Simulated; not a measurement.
# V2NCl2 MXene monolayer in a perpendicular field, part 2 of 2

Aim: how the V2NCl2 MXene monolayer screens a field along its normal, and what the field does to its bands. A positive field points along +c.

Plane-wave DFT, LDA+U, built-in PAW (the session's first sound run).

So far, gap, the smaller of path and mesh (eV): step 3 (single point, field 0) 0.442; step 5 (field -0.1 V/Å) 0.442; step 6 (field 0.2 V/Å) 0.442; step 7 (field -0.2 V/Å) 0.442; step 8 (field 0.35 V/Å) 0.441.

In doubt: warnings of the run leave room for a lower electronic state, so energies may not be the lowest and differences between runs may mislead.

### Step 9. Response, atoms held

This step: plane-wave DFT, LDA+U, built-in PAW; response to a field along the normal, atoms held.

The dipoles give the slope, and the difference of two potentials shows where the field is screened.

Numbers from this step:

| Item | Value |
| --- | --- |
| equivalent conductor thickness p/(ε₀AE) | 6.471 Å |
| distance between the outer atoms | 5.216 Å |

Dipole of the cell against applied field:

```
applied field (V/Å)  dipole of the cell (e·Å)
             -0.200                   -0.0665
             -0.100                   -0.0333
              0.000                   -5.0e-7
              0.100                    0.0333
              0.200                    0.0665
              0.350                     0.116
```

The total moment stays at 5 μB for applied field from -0.2 to 0.35 V/Å.

Local field over the applied field, running mean. From the potentials at -0.1 and 0.1 V/Å; running mean over 2.5 Å. Local field over applied field against z:

z (Å), local field over applied field and a bar:
```
     4.06      1.000 ##############################
     4.50      1.000 ##############################
     4.93      0.999 ##############################
     5.22      0.998 ##############################
     5.66      0.993 ##############################
     6.09      0.980 #############################
     6.53      0.947 ############################
     6.96      0.875 ##########################
     7.26      0.801 #######################
     7.69      0.662 ###################
     8.13      0.508 ##############
     8.56      0.363 #########
     9.00      0.248 #####
     9.43      0.169 ###
     9.72      0.138 ##
    10.16      0.112 #
    10.59      0.100 
    11.03      0.095 
    11.46      0.089 
    11.75      0.089 
    12.19      0.095 
    12.62      0.100 
    13.06      0.112 #
    13.49      0.138 ##
    13.78      0.169 ###
    14.22      0.248 #####
    14.66      0.363 #########
    15.09      0.508 ##############
    15.53      0.662 ###################
    15.96      0.801 #######################
    16.25      0.875 ##########################
    16.69      0.947 ############################
    17.12      0.980 #############################
    17.56      0.993 ##############################
    17.99      0.998 ##############################
    18.28      0.999 ##############################
    18.72      1.000 ##############################
    19.15      1.000 ##############################
```

Electrons, planar mean, per unit field. The induced electron density by z:

```
z (Å)  induced electron density (e/Å³ per V/Å)
 4.06                                   3.2e-7
 4.50                                   1.0e-6
 4.93                                   3.5e-6
 5.22                                   7.6e-6
 5.66                                   2.4e-5
 6.09                                   7.7e-5
 6.53                                   2.3e-4
 6.96                                   6.4e-4
 7.26                                  0.00119
 7.69                                  0.00255
 8.13                                  0.00371
 8.56                                  0.00242
 9.00                                  0.00118
 9.43                                  -2.6e-4
 9.72                                 -0.00116
10.16                                   9.5e-6
10.59                                   5.1e-4
11.03                                  0.00104
11.46                                   3.0e-4
11.75                                  -3.0e-4
12.19                                 -0.00104
12.62                                  -5.1e-4
13.06                                  -9.5e-6
13.49                                  0.00116
13.78                                   2.6e-4
14.22                                 -0.00118
14.66                                 -0.00242
15.09                                 -0.00371
15.53                                 -0.00255
15.96                                 -0.00119
16.25                                  -6.4e-4
16.69                                  -2.3e-4
17.12                                  -7.7e-5
17.56                                  -2.4e-5
17.99                                  -7.6e-6
18.28                                  -3.5e-6
18.72                                  -1.0e-6
19.15                                  -3.2e-7
```

By hand: between -0.1 and 0.1 V/Å the dipole changes by 0.06653 e·Å, a slope of 0.3326 e·Å²/V. A perfect conductor of thickness t has p = ε₀AEt, so t = 180.95 × 0.3326 / 9.301 = 6.47 Å (e/ε₀ = 180.95 V·Å, A in Å²).

The induced dipole is that of a conductor 6.47 Å thick.

### Step 10. Field on, atoms free, field 0.1 V/Å

This step: plane-wave DFT, LDA+U, built-in PAW.

Now the atoms may follow the field. A weak field makes forces of meV/Å to tens of meV/Å, so the force tolerance is set well below the usual one.

input.yaml reads:

```yaml
crystal:
  lattice:
    - [3.2771837537, 0.0, 0.0]
    - [-1.6385918769, 2.8381243836, 0.0]
    - [0.0, 0.0, 23.2161360122]
  atoms:
    - { symbol: Cl, position: [0.3333333333, 0.6666666667, 0.3876614091], spin: -0.02 }
    - { symbol: V, position: [0.6666666667, 0.3333333333, 0.4541957031], spin: 2.07 }
    - { symbol: "N", position: [0.0, 0.0, 0.5], spin: -0.28 }
    - { symbol: V, position: [0.3333333333, 0.6666666667, 0.5458042969], spin: 2.07 }
    - { symbol: Cl, position: [0.6666666667, 0.3333333333, 0.6123385909], spin: -0.02 }
magnetization:
  spin_polarized: true
kpoints:
  mp_grid: { grid: [12, 12, 1] }
hamiltonian:
  xc: lda
  hubbard: { sites: [{ species: V, l: d, u_eff: 4.0 }] }
scf:
  occupations: { method: fermi_dirac, width: 0.05 }
  convergence: { dr2_threshold: 1.0e-10 }
efield:
  axis: 3
  dipole_correction: true
  ramp_position: 0.97
  ramp_width: 0.06
  amplitude: 0.1
relax:
  f_tol: 0.001
  max_steps: 60
output:
  write_potential: true
  write_density: true
  volumetric_format: npy
```

Command:

```console
$ dft run input.yaml --threads 4 --pin off --max-ram 6144MiB --backend cpu --events-out ev --progress --plain --runs-dir out
```

The job ended after 31 s (4 threads of Intel Xeon 6975P-C (Granite Rapids), shared host; peak memory 0.79 GiB).

Hardly anything moved in the relaxation; the energy changed by under 0.2 meV an atom.

This step gave:

```
energy at zero smearing : -8181.8437 eV
site moments            : -0.01582, 2.068, -0.2777, 2.072, -0.01622 μB
dipole along the normal : 0.03448 e·Å
```

The relaxation took 7 steps and lowered the energy by 6.3e-5 eV; the largest force on the free atoms ends at 8.9e-4 eV/Å.

The dipole is 0.0345 e·Å, and the gap on the mesh 0.445 eV.

### Step 11. Relaxing in the field, field -0.1 V/Å

The opposite sign, again from the field-free geometry; the difference of the two cancels what relaxes without a field.

input.yaml: that of step 10 with these lines changed.

```diff
@@ -26,3 +26,3 @@
   ramp_width: 0.06
-  amplitude: 0.1
+  amplitude: -0.1
 relax:
```

Elapsed: 30 s, on 4 threads; peak memory 0.79 GiB.

No atom moved by 0.005 Å in the relaxation.

This step gave:

| Item | Value |
| --- | --- |
| site moments | -0.01622, 2.072, -0.2777, 2.068, -0.01582 μB |
| dipole along the normal | -0.03448 e·Å |

The relaxation took 7 steps and lowered the energy by 6.3e-5 eV; the largest force on the free atoms ends at 8.8e-4 eV/Å.

The dipole is -0.0345 e·Å, and the gap on the mesh 0.445 eV.

### Step 12. Response, atoms relaxed

This step: plane-wave DFT, LDA+U, built-in PAW; response to a field along the normal, atoms relaxed.

The same analysis on the two relaxed runs holds the ionic part too; their mesh is coarser, so small differences from the held value can come from that.

Numbers from this step:

* equivalent conductor thickness p/(ε₀AE): 6.707 Å

Dipole of the cell against applied field:

```
applied field (V/Å)  dipole of the cell (e·Å)
            -0.1000                   -0.0345
             0.1000                    0.0345
```

The total moment stays at 5 μB for applied field from -0.1 to 0.1 V/Å.

Local field over the applied field, running mean. From the potentials at -0.1 and 0.1 V/Å; running mean over 2.5 Å. Local field over applied field against z:

```
z (Å)  local field over applied field
  4.5                           1.000
  5.0                           0.999
  5.5                           0.995
  6.0                           0.983
  6.5                           0.944
  7.0                           0.831
  7.5                           0.705
  8.0                           0.606
  8.5                           0.509
  9.0                           0.267
  9.5                           0.112
 10.0                          -0.109
 10.5                           0.107
 11.0                          0.0473
 11.5                         0.00989
 12.0                         -0.0132
 12.5                           0.164
 13.0                         -0.0519
 13.5                         0.00825
 14.0                           0.187
 14.5                           0.416
 15.0                           0.565
 15.5                           0.663
 16.0                           0.768
 16.5                           0.908
 17.0                           0.971
 17.5                           0.992
 18.0                           0.998
 18.5                           0.999
 19.0                           1.000
```

Electrons, planar mean, per unit field. Table of induced electron density by z:

z (Å), induced electron density (e/Å³ per V/Å) and a bar from the least value:
```
      5.0     0.0000 #############
      5.5     0.0000 #############
      6.0     0.0001 #############
      6.5     0.0002 #############
      7.0     0.0008 #############
      7.5     0.0023 #############
      8.0     0.0059 ##############
      8.5     0.0068 ###############
      9.0     0.0007 #############
      9.5    -0.0088 ##########
     10.0    -0.0348 #
     10.5    -0.0098 #########
     11.0     0.0540 ##############################
     11.5     0.0100 ################
     12.0    -0.0374 #
     12.5    -0.0392 
     13.0     0.0447 ###########################
     13.5     0.0154 ##################
     14.0     0.0021 #############
     14.5    -0.0031 ############
     15.0    -0.0077 ##########
     15.5    -0.0036 ###########
     16.0    -0.0013 ############
     16.5    -0.0004 ############
     17.0    -0.0001 #############
     17.5     0.0000 #############
     18.0     0.0000 #############
     18.5     0.0000 #############
```

The induced dipole is that of a conductor 6.71 Å thick.

### Step 13. Varying the input: efield.ramp_width = 0.15

This step: plane-wave DFT, LDA+U, built-in PAW.

A run with a changed input: it repeats the earlier run at 0.1 V/Å with efield.ramp_width from 0.06 to 0.15.

input.yaml: that of step 11 with these lines changed.

```diff
@@ -14,3 +14,6 @@
 kpoints:
-  mp_grid: { grid: [12, 12, 1] }
+  mp_grid: { grid: [18, 18, 1] }
+  band_path:
+    path: [[0, 0, 0], [0.5, 0, 0], [0.33333333, 0.33333333, 0], [0, 0, 0]]
+    npoints: 16
 hamiltonian:
@@ -25,7 +28,4 @@
   ramp_position: 0.97
-  ramp_width: 0.06
-  amplitude: -0.1
-relax:
-  f_tol: 0.001
-  max_steps: 60
+  ramp_width: 0.15
+  amplitude: 0.1
 output:
```

The job ended after 18 s (4 threads; peak memory 0.99 GiB; 63 s of CPU time).

Numbers from this step:

```
energy at zero smearing           : -8181.8436 eV
site moments                      : -0.01541, 2.071, -0.2777, 2.068, -0.01662 μB
dipole along the normal           : 0.03326 e·Å
gap along the path                : 0.4426 eV
gap, the smaller of path and mesh : 0.4418 eV
```

Deep bands are left out, so band numbers here count from the lowest band kept and differ from the log's. Electronic bands along the path, in eV, zero at the Fermi level of the run, which the smearing sets inside the gap; # counts the bands kept:

```
  point  up #12  up #13  up #14  up #15  down #7  down #8  down #9  down #10
      Γ   -1.76   -0.54   -0.54    0.17    -2.57    -2.01    -2.01      2.64
halfway   -1.12   -0.39   -0.28    0.36    -3.02    -2.66    -2.61      1.91
      M   -0.88   -0.60   -0.56    0.27    -3.36    -3.19    -3.14      1.34
halfway   -1.11   -0.59   -0.55    0.43    -3.67    -3.50    -3.09      2.00
      K   -1.51   -0.51   -0.51    0.42    -3.73    -3.70    -3.05      3.17
halfway   -0.99   -0.43   -0.32    0.49    -3.27    -3.03    -2.70      2.24
      Γ   -1.76   -0.54   -0.54    0.17    -2.57    -2.01    -2.01      2.64
```

```
                     quantity  this run  earlier run  difference
dipole along the normal (e·Å)   0.03326      0.03326     -1.3e-6
      gap along the path (eV)    0.4426       0.4426           0
            total moment (μB)     5.000        5.000           0
```

Nothing in the table moves by 0.01 in its unit (for the dipole 0.5 % and 5e-5 e·Å).

### Step 14. A changed input

This step: plane-wave DFT, LDA+U, built-in PAW, but for the change named below.

Another changed input: it repeats the earlier run at 0.1 V/Å with crystal.symmetry to detect: false, scf.eigensolver.kind to davidson and hamiltonian.xc from lda to revpbe.

input.yaml: that of step 13 with these lines changed.

```diff
@@ -11,2 +11,3 @@
     - { symbol: Cl, position: [0.6666666667, 0.3333333333, 0.6123385909], spin: -0.02 }
+  symmetry: { detect: false }
 magnetization:
@@ -19,3 +20,3 @@
 hamiltonian:
-  xc: lda
+  xc: revpbe
   hubbard: { sites: [{ species: V, l: d, u_eff: 4.0 }] }
@@ -24,2 +25,3 @@
   convergence: { dr2_threshold: 1.0e-10 }
+  eigensolver: { kind: davidson }
 efield:
@@ -28,3 +30,3 @@
   ramp_position: 0.97
-  ramp_width: 0.15
+  ramp_width: 0.06
   amplitude: 0.1
```

Elapsed: 59 s, on 4 threads; peak memory 2.3 GiB; 3.8 min of CPU time.

This step gave:

| Quantity | Value |
| --- | --- |
| energy at zero smearing | -8380.0901 eV |
| site moments | -0.01818, 2.093, -0.3283, 2.090, -0.01930 μB |
| dipole along the normal | 0.03283 e·Å |
| gap along the path | 0.6347 eV |
| gap, the smaller of path and mesh | 0.6347 eV |

Deep bands are left out, so band numbers here count from the lowest band kept and differ from the log's. The electronic bands at the labelled points (eV, zero at the Fermi level of the run, which the smearing sets inside the gap; # counts the bands kept):

```
  point  up #12  up #13  up #14  up #15  down #7  down #8  down #9  down #10
      Γ   -1.87   -0.57   -0.57    0.29    -2.55    -1.97    -1.97      3.11
halfway   -1.21   -0.44   -0.35    0.45    -2.96    -2.59    -2.59      2.46
      M   -0.96   -0.75   -0.69    0.31    -3.29    -3.18    -3.08      1.90
halfway   -1.20   -0.72   -0.67    0.44    -3.56    -3.42    -3.09      2.53
      K   -1.60   -0.61   -0.61    0.40    -3.64    -3.61    -3.06      3.68
halfway   -1.10   -0.53   -0.38    0.55    -3.20    -2.94    -2.69      2.76
      Γ   -1.87   -0.57   -0.57    0.29    -2.55    -1.97    -1.97      3.11
```

```
                     quantity  this run  earlier run  difference
dipole along the normal (e·Å)   0.03283      0.03326     -4.4e-4
      gap along the path (eV)    0.6347       0.4426        0.19
            total moment (μB)     5.000        5.000     1.4e-13
```

What moves beyond 0.01 in its unit (for the dipole 0.5 % and 5e-5 e·Å): gap along the path (+0.192 eV) and dipole along the normal (-0.000436 e·Å).

### Step 15. Outcome

```
gap without field                             : 0.442 eV
ionisation energy, upper face                 : 5.81 eV
electron affinity, upper face                 : 5.37 eV
equivalent conductor thickness, atoms held    : 6.47 Å
equivalent conductor thickness, atoms relaxed : 6.71 Å
```

**Reading.** The induced dipole equals that of a perfect conductor 6.47 Å thick, while the outer atoms lie 5.22 Å apart; an out-of-plane ε follows only once a thickness t is chosen, by 1 − 1/ε = 6.47 Å / t. The gap stays within 0.01 eV of 0.44 eV over the fields run, up to 0.35 V/Å in size. Letting the atoms follow the field adds 0.24 Å to the equivalent conductor thickness: the ionic part of the response. Semilocal functionals give gaps that are too small, and excitons are not included. The program found another magnetic order that lies lower in at least one run, so the order shown is not the ground state. The program flags that a lower electronic or magnetic state may exist in some of these runs, so differences between them are in doubt. The MXene's terminations sit over the metal atoms of its far layer; the site over carbon or nitrogen, which some compounds prefer, was not run.

[Logs are printed without paths, hosts, clocks, repeated set-up lines and the standing remarks that a program may print on its own settings, such as how far it seeks lower states.]

[Hosts, paths, dates, database ids (printed as entryN), source tags and the programs' standing remarks are cut or masked in the printed files.]

[Maps of the electrostatic potential energy from the program leave out the sawtooth potential of an applied field or a dipole correction, so their vacuum need not be flat; planar profiles and work functions include it.]
